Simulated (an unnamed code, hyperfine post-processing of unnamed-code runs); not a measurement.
# From spin density to shift: 7Li in Li3CoPCO7

A spin-polarised calculation (DFT, PBEsol+U, plane-wave PAW, default files (PAW set soft_2), collinear spin, scalar-relativistic; the unnamed code) with all Co moments parallel (S = 1.5 each) puts a spin density ρ↑ − ρ↓ of 0.007547 e/Å³, counted along the moments, at one Li nucleus (3 Co through links of 129° (2) and 150° (1)). Take g = 2, spin-only moments and Θ = 0 K (a pure Curie law); γ/2π of 7Li is 16.5483 MHz/T.

**Task.** Find the contact field, the hyperfine constant and the contact shift at 330 K and 250 K, supposing that the crystal is a paramagnet with these local moments at both.

1. A spin density ρ_s carries a moment density μB ρ_s, and the contact field is B_c = (2μ₀/3) μB ρ_s. For 1 e/Å³ that is 7.769 T, so B_c = 0.05863 T.

2. With H = A S·I summed over the ions, A = γB_c/(2πS) = 16.5483 × 0.05863 / 1.5 = 0.647 MHz.

3. In a field B0 the paramagnet reaches only a fraction of saturation, M/M_sat = g μB (S + 1) B0 / [3 k_B (T − Θ)]. At 330 K this is 3.3925e-03 per tesla, or 0.797 % at 2.35 T.

4. The shift is that fraction of B_c over B0, so B0 drops out: δ = 0.05863 × 3.3925e-03 × 10⁶ = 199 ppm at 330 K.

5. At 250 K it scales by (330 − Θ)/(250 − Θ) = 1.320, to 263 ppm.

6. The sign says that the spin at the nucleus is parallel to the Co moments, as where half-filled orbitals delocalise onto the site. Over this level and the 2 others of the session's ladder with the same moment and an open gap (any hybrids aside), the field runs from 0.0482 to 0.0586 T. Orbital and pseudocontact parts are not included.

Wall times in the study that this comes from, which may hold more runs than are used here (unnamed code, Li3CoPCO7, 26 atoms), all on 4 threads of Intel Xeon Platinum 8488C (Sapphire Rapids), shared host:

| run | level | charge | k-mesh | cutoff | runs | wall time |
| --- | --- | --- | --- | --- | --- | --- |
| relaxation of atoms and fields at the nuclei | PBEsol+U, spin-polarised | 0 | 4×4×3 | 420 eV | 1 | 99 s |
| SCF and fields at the nuclei | PBEsol+U, spin-polarised | 0 | 5×4×3 | 420 eV | 3 | 49 to 79 s each |
| SCF and fields at the nuclei | r2SCAN+U, spin-polarised | 0 | 5×4×3 | 500 eV | 1 | 84 s |
| SCF and fields at the nuclei (altered settings) | RPBE+U, spin-polarised | +1 | 5×4×3 | 499.3 eV | 1 | 64 s |

[Hosts, paths, dates, database ids (printed as entryN), source tags and the programs' standing remarks are cut or masked in the printed files.]
